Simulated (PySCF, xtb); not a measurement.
C₄H₅BO₂, SMILES C=CB1OC=CO1.

GFN2-xTB (xtb) at its own geometry gives an orbital gap of 4.07 eV and a dipole moment of 0.97 D.

Geometry: ωB97X-D3(BJ)/def2-SVP. The structure was generated by enumeration, and PubChem lists no compound with its InChIKey, so it may never have been made. One conformer was computed; it need not be the lowest.

**Question.** What does HF/def2-TZVP run with PySCF give? (Estimate from the structure and the level; the computed values follow.)

**Answer.** gap 11.89 eV (levels -9.11 and 2.79 eV), dipole 0.71 D.
